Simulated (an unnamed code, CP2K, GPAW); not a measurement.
## One structure in several programs: a (001) slab of NbP (cut from a parent of space group no. 109; 8 atoms in the cell)

Self-consistent single point.

```xyz
8
Lattice="3.3498 0.0000 0.0000 0.0000 3.3498 0.0000 0.0000 0.0000 22.5288" Properties=species:S:1:pos:R:3 pbc="T T T"
Nb     1.6643     1.6943    16.4925
Nb     1.6285     0.0448     7.9142
Nb     0.0044     0.0368    10.8163
Nb     0.0746     1.5921    13.6848
P     -0.0182     0.0193     6.0544
P      1.7175    -0.0073    14.5811
P      1.6098     1.6752    11.7562
P      0.0188     1.6447     8.8157
```

Shared settings, as the unnamed code writes them: kpoints.mp_grid.grid = 4 4 1; scf.occupations.method = fermi_dirac; scf.occupations.width = 0.05 eV. Potentials and cutoffs stand in the table.

```tsv
code	model	largest force (eV/Å)	cutoff
unnamed code	LDA (PW92), default PAW files made with PBE	1.729	420 eV
GPAW	LDA (Perdew-Wang 92), GPAW PAW datasets LDA (gpaw-data 1.0.1)	1.770	550 eV
CP2K	LDA (Pade form), GPW, DZVP-MOLOPT-PBE-GTH basis, GTH-PBE potentials (POTENTIAL_UZH)	1.615	grid 500 Ry
```

Size of the force on each atom (eV/Å): Sizes of forces hide their directions.

```tsv
code	Nb1	Nb2	Nb3	Nb4	P5	P6	P7	P8
unnamed code	1.729	1.075	0.662	1.319	0.528	1.590	0.968	1.461
GPAW	1.770	1.067	0.654	1.306	0.562	1.600	0.955	1.451
CP2K	1.486	1.159	0.720	1.418	0.244	1.615	1.055	1.573
```

On the unnamed code's run: spin polarisation is off. The two faces of this cut differ, and no dipole correction was used.

The spread over the programs that give each value: largest force within 0.155 eV/Å.

CP2K uses small atom-centred bases, whose incompleteness enters pressures, forces and empty levels differently from a plane-wave cutoff. In the force vectors, CP2K (by 0.306) lies more than 0.08 eV/Å from the median of the plane-wave programs.

The shared mesh is coarse (it stands for a supercell whose shortest vector is 13 Å), so the values are not converged in it.

The starting cell comes from a database of computed structures (which also holds hypothetical and non-ambient phases and stackings), without a prior relaxation at this level. The slab is cut from that crystal, and its faces are unrelaxed. Its atoms were displaced at random.

Keys are those of the unnamed code.
